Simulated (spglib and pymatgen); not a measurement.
A powder of Al2VNi9 is tetragonal.

Simulated powder pattern, Mo Kα, λ = 0.71073 Å (kinematic, ideal powder, no thermal factors, no anomalous dispersion; the 18 strongest lines at most, above 1 %, up to 2θ = 45°):

| 2θ (°) | I/Imax (%) |
|---|---|
| 3.87 | 2.0 |
| 11.58 | 3.7 |
| 11.64 | 1.8 |
| 16.40 | 1.6 |
| 16.44 | 3.1 |
| 20.16 | 100 |
| 23.27 | 33 |
| 23.39 | 16 |
| 28.63 | 1.2 |
| 33.15 | 10 |
| 33.24 | 20 |
| 39.10 | 22 |
| 39.25 | 11 |
| 40.97 | 9.0 |

Q: Index the lines and give the lattice centring and cell parameters.

A: Centring P, a = 3.524 Å, b = 3.524 Å, c = 10.517 Å, α = 90.00°, β = 90.00°, γ = 90.00°. Lines: 3.87° (001), 11.58° (100), 11.64° (003), 16.40° (110), 16.44° (103), 20.16° (113), 23.27° (200), 23.39° (006), 28.63° (213), 33.15° (220), 33.24° (206), 39.10° (313), 39.25° (119), 40.97° (226). The structure behind the pattern has space group P4/mmm (No. 123); the lines alone need not fix it.

Structure: Materials Project mp-1228540, relaxed with DFT. Analysis: spglib and pymatgen, 0.01 Å.
